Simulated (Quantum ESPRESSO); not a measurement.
Quantum ESPRESSO 7.5, DFT, PBE, plane waves, SSSP 1.1.2 efficiency PBE: diamond-structure Si with 1 P on Si sites (Si15P), unrelaxed at the host's lattice constant, 16 atoms. Basis and mesh were picked for this test and aren't claimed converged.

- cell = 7.68, 7.68, 7.68 Å; 60, 60, 60°
- task = scf
- k mesh = 3×3×3
- ecutwfc = 45 Ry
- ecutrho = 360 Ry
- occupations = smearing
- smearing = gaussian
- degauss = 0.005 Ry
- conv_thr = 1.6e-08 Ry
- tprnfor = true
- tstress = false
- k-point pools (-nk) = 4
- diagonalization = david (default)
- k-points computed = 4
- bands = 40
- electrons = 65
- G-vectors of the density = 248849
- FFT grid = 90×90×90
- symmetry operations = 24

One run each.

All on 8 ranks. Base settings, kept where nothing else is said: mixing_mode = plain (default), mixing_beta = 0.7 (default), mixing_ndim = 8 (default). The settings tried:
- mixing_ndim = 2
- mixing_mode = TF, mixing_beta = 0.4
- mixing_mode = TF, mixing_beta = 0.2
- mixing_beta = 1
- mixing_mode = local-TF, mixing_beta = 0.2
- mixing_mode = local-TF
- mixing_mode = TF, mixing_beta = 0.1
- mixing_mode = local-TF, mixing_beta = 0.1
- mixing_beta = 0.4
- mixing_ndim = 4
- mixing_beta = 0.1
- mixing_mode = TF, mixing_beta = 1
- mixing_beta = 0.2
- mixing_mode = local-TF, mixing_beta = 0.4
- mixing_ndim = 16
- the base settings
- mixing_mode = TF

Name the extremes by SCF iterations: fewest, most, and any that don't converge.

Fewest SCF iterations, with those close behind: mixing_mode = TF, mixing_beta = 1 (8); mixing_mode = TF (9); the base settings (10); mixing_mode = local-TF (10); mixing_ndim = 16 (10); mixing_beta = 1 (11); mixing_mode = local-TF, mixing_beta = 0.4 (11). Most among those that reach the base run's result: mixing_mode = TF, mixing_beta = 0.1 (36). All converged.

```csv
setting,SCF iterations,end
"mixing_mode = TF, mixing_beta = 1",8,converged
mixing_mode = TF,9,converged
the base settings,10,converged
mixing_mode = local-TF,10,converged
mixing_ndim = 16,10,converged
mixing_beta = 1,11,converged
"mixing_mode = local-TF, mixing_beta = 0.4",11,converged
"mixing_mode = TF, mixing_beta = 0.4",12,converged
mixing_ndim = 2,12,converged
mixing_ndim = 4,12,converged
mixing_beta = 0.4,13,converged
mixing_beta = 0.2,15,converged
"mixing_mode = local-TF, mixing_beta = 0.1",15,converged
"mixing_mode = local-TF, mixing_beta = 0.2",15,converged
"mixing_mode = TF, mixing_beta = 0.2",16,converged
mixing_beta = 0.1,21,converged
"mixing_mode = TF, mixing_beta = 0.1",36,converged
```
